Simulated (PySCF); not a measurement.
Gas-phase reaction: 3 SnO + 3 I₂ ⇌ 3 SnI₂ + O₃

Energies from PySCF (xtb for GFN2), thermal terms from the rigid-rotor harmonic-oscillator model, ideal gas at 1 bar. † marks an energy on the PBE0/def2-TZVP geometry and frequencies; other levels use their own. MP2 and CCSD(T) freeze the core. All species are closed-shell singlets. I, Sn: scalar-relativistic def2 core potential, no spin-orbit coupling. MP2 isn't extrapolated to the basis-set limit; its ΔH°(298 K) is -177.0 kJ in def2-SVP and -112.8 kJ in def2-TZVPP. CCSD(T) isn't extrapolated to the basis-set limit; its ΔH°(298 K) is -202.5 kJ in def2-SVP and -122.2 kJ in def2-TZVPP. The harmonic model lacks anharmonicity and excited electronic states, which grow with temperature; levels with a mode under 35 cm⁻¹ are left out. Strong static correlation: O₃. Soft modes under 120 cm⁻¹ make the harmonic entropy rough for SnI₂. Warning, large T1 diagnostic: O₃, SnO (CCSD(T)/def2-TZVPP†).

ΔH° and ΔS° at 298 K: CCSD(T)/def2-TZVPP† -122 kJ, -203 J/K; GFN2-xTB -395 kJ, -207 J/K; HF/def2-TZVP† -194 kJ, -203 J/K; M06-2X/def2-TZVP† -207 kJ, -203 J/K; MP2/def2-SVP† -177 kJ, -203 J/K; MP2/def2-TZVPP† -113 kJ, -203 J/K.

### Question
With the heat capacities included, give log10 K (1 bar) at 500, 1000, 1200, 1800, 2000 K from CCSD(T)/def2-TZVPP†, GFN2-xTB, HF/def2-TZVP†, M06-2X/def2-TZVP†, MP2/def2-SVP†, MP2/def2-TZVPP†.

### Answer
| T (K) | CCSD(T)/def2-TZVPP† | GFN2-xTB | HF/def2-TZVP† | M06-2X/def2-TZVP† | MP2/def2-SVP† | MP2/def2-TZVPP† |
|---|---|---|---|---|---|---|
| 500 | 2.2 | 30.5 | 9.7 | 11.0 | 7.9 | 1.2 |
| 1000 | -4.1 | 9.9 | -0.4 | 0.3 | -1.3 | -4.6 |
| 1200 | -5.2 | 6.5 | -2.0 | -1.5 | -2.8 | -5.6 |
| 1800 | -6.8 | 0.8 | -4.7 | -4.4 | -5.2 | -7.1 |
| 2000 | -7.2 | -0.3 | -5.3 | -4.9 | -5.7 | -7.4 |
